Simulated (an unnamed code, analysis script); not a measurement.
Entries from a set of simulations; values are calculated unless marked as measured.

### TiClO: spin spirals and exchange

It takes space group Pmmn (No. 59, orthorhombic). Conventional cell: a = 3.380 Å, b = 3.790 Å, c = 8.030 Å, α = 90.00°, β = 90.00°, γ = 90.00°. Nearest to Ti lie 4 O at 1.95 to 2.26 Å and 2 Cl at 2.32 Å. Nearest to Cl lie 2 Ti at 2.32 Å. Nearest to O lie 4 Ti at 1.95 to 2.26 Å. Farther neighbours and most contacts between anions are not listed.

```xyz
6
Lattice="3.3800 0.0000 0.0000 0.0000 3.7900 0.0000 0.0000 0.0000 8.0300" Properties=species:S:1:pos:R:3 pbc="T T T"
Ti    0.0000    1.8950    0.9797
Ti    1.6900    0.0000    7.0503
Cl    1.6900    1.8950    2.5696
Cl    0.0000    0.0000    5.4604
O     1.6900    1.8950    7.5080
O     0.0000    0.0000    0.5220
```

```yaml
method: PBE with U = 3 eV on Ti d, PAW set soft_2; spin spirals by the generalised Bloch theorem, no spin–orbit coupling (and 2 further levels or steps)
program: the unnamed code and analysis script 1
settings_of_one_run: cutoff 420 eV, 8×8×4 k-mesh, Fermi-Dirac occupations, smearing width 0.05 eV, cone angle 90 °, directions locked on, wavevectors 9, starting moments 0.68 -0.68 0 0 0 0 μB
notes: The database entry behind the starting cell differs from later determinations by our own check (old inner coordinates). The program’s warnings: symmetry auto disabled. No spin model is given, since this treatment keeps to cells with one magnetic atom. States with other phases between the sublattices can lie lower than any point of this path.
lowest_point_of_the_path: q = (0.5, 0, 0), -22.4 meV a magnetic atom from q = 0
highest_point: 0.581 meV a magnetic atom
```

The state at q = (0.5, 0, 0) lies 22.4 meV a magnetic atom below the antiferromagnetic start, so that start is not the lowest state. The moments change by at most 4 % from their size at q = 0, so they are well localised.

Wall times in the study that this comes from, which may hold more runs than are used here (unnamed code, TiClO, 6 atoms, k-mesh 8×8×4, cutoff 420 eV), all on 2 threads of Arm Neoverse V2, shared host:

| run | level | runs | wall time |
| --- | --- | --- | --- |
| SCF | PBE+U, spin-polarised | 2 | 1.7 to 2.1 min each |
| SCF, from a saved state | PBE+U, spin spiral | 9 | 1.8 to 5.6 min each |

Each time is that of one step. Some steps read the files of earlier runs, which need not all be listed here.

[Logs and program files are shortened in this print: banners, set-up blocks, solver, clock and traceback lines can be left out without a mark of their own.]

[Logs are printed without paths, hosts, clocks, repeated set-up lines and the standing remarks that a program may print on its own settings, such as how far it seeks lower states.]

[Hosts, paths, dates, database ids (printed as entryN), source tags and the programs' standing remarks are cut or masked in the printed files.]
